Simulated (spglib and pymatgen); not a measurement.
Ti$_{4}$MnBi$_{2}$: a form to analyse

This cell was written in a non-standard basis with a shifted origin.

```xyz
14
Lattice="7.0131 2.7460 2.3344 3.4632 3.5547 9.3285 9.8794 -2.6384 -2.6623" Properties=species:S:1:pos:R:3 pbc="T T T"
Bi     6.1389     2.6960     6.1977
Bi    12.1254    -1.1425    -0.5465
Bi     7.9433     0.9543     2.8254
Bi    11.8361     2.1545     6.9072
Mn     8.9436     4.7464     8.6764
Mn    12.1517     1.6499     2.6810
Ti     8.9060     2.6866     7.1233
Ti     7.5362    -0.1778     0.0926
Ti    13.4752     0.9872     4.7942
Ti     3.7575     2.3330     4.5510
Ti     5.1762     0.9637     1.8997
Ti     6.5460     3.8281     8.9305
Ti    10.3247     1.3173     4.4720
Ti    10.4864     0.0248     1.5665
```

Reduce this cell to its standard setting and name the space group.

Tetragonal, point group 4/mmm, Pearson symbol tI28; the primitive cell holds 14 atoms. Sites, in one of the equivalent choices of origin:

Space group I4/mcm (No. 140); a = b = 10.566 Å, c = 5.039 Å, α = β = γ = 90.00°

```tsv
atom	site	symmetry	x	y	z
Ti	16k	m..	0.1965	0.0824	0.0000
Mn	4a	422	0.0000	0.0000	0.2500
Bi	8h	m.2m	0.1406	0.3594	0.0000
```

Coordinates from mp-569743 of the Materials Project (computed, not measured). Worked out with spglib and pymatgen to 0.01 Å.
